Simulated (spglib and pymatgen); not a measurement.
## SrYSi$_{4}$N$_{7}$: one structure

```xyz
26
Lattice="6.0615 0.0000 0.0000 -3.0307 5.2494 0.0000 0.0000 0.0000 9.8881" Properties=species:S:1:pos:R:3 pbc="T T T"
Sr     0.0000     3.4996     0.8050
Sr     3.0307     1.7498     5.7491
Y      0.0000     3.4996     4.4549
Y      3.0307     1.7498     9.3990
Si     1.5818     0.9133     2.5694
Si     0.0000     1.8265     7.5135
Si     4.4797     0.9133     2.5694
Si     1.4489     4.3361     7.5135
Si     3.0307     3.4229     2.5694
Si    -1.4489     4.3361     7.5135
Si     0.0000     0.0000     5.2156
Si     0.0000     0.0000     0.2715
N      0.0000     0.0000     3.3293
N      0.0000     0.0000     8.2734
N      1.6406     4.4468     5.8072
N      3.0307     3.6442     0.8631
N     -1.6406     4.4468     5.8072
N      1.3902     0.8026     0.8631
N      0.0000     1.6052     5.8072
N      4.6713     0.8026     0.8631
N      3.0307     0.1214     3.0828
N      1.4103     2.6854     8.0269
N      4.4410     2.5640     3.0828
N      0.0000     5.1280     8.0269
N      1.6205     2.5640     3.0828
N     -1.4103     2.6854     8.0269
```

**Question.** Find the space group, the conventional cell and the occupied Wyckoff positions.

**Answer.** Hexagonal, point group 6mm, Pearson symbol hP26; the primitive cell holds 26 atoms. Sites, in one of the equivalent choices of origin:

Space group P6₃mc (No. 186); a = b = 6.061 Å, c = 9.888 Å, α = β = 90.00°, γ = 120.00°

```csv
atom,site,symmetry,x,y,z
Sr,2b,3m.,0.3333,0.6667,0.0814
Y,2b,3m.,0.3333,0.6667,0.4505
Si,6c,.m.,0.3479,0.1740,0.2598
Si,2a,3m.,0.0000,0.0000,0.0275
N,2a,3m.,0.0000,0.0000,0.3367
N,6c,.m.,0.3058,0.1529,0.0873
N,6c,.m.,0.5116,0.0231,0.3118
```

Structure: Materials Project mp-6606, relaxed with DFT. (spglib and pymatgen; tolerance 0.01 Å.)
